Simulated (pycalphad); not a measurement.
Effect of Ce content in Al-Ce

Computed with pycalphad from the COST 507 light-alloy database (1999), at 1 atm. The data set is of 1999 and partly superseded. Phase fractions are per mole of atoms. Kinetics are ignored, which matters at the lower temperatures.

```tsv
alloy	liquidus (°C)	first solid	solidus (°C)	phases at 527 °C
Al-27.6Ce (at.%)	1452	AL2_CEND	1238	AL3_CEND 0.69, AL2_CEND 0.31
Al-41.4Ce (at.%)	1434	AL2_CEND	842	AL2_CEND 0.52, AL_CEND 0.48
Al-55.2Ce (at.%)	1170	AL2_CEND	668	AL_CEND 0.79, AL_CEND3H 0.21
```

Database names, with the compositions (at.%) that they take in these runs: AL2_CEND: Al 67 Ce 33; AL3_CEND: Al 75 Ce 25; AL_CEND: Al 50 Ce 50; AL_CEND3H: Ce 75 Al 25.
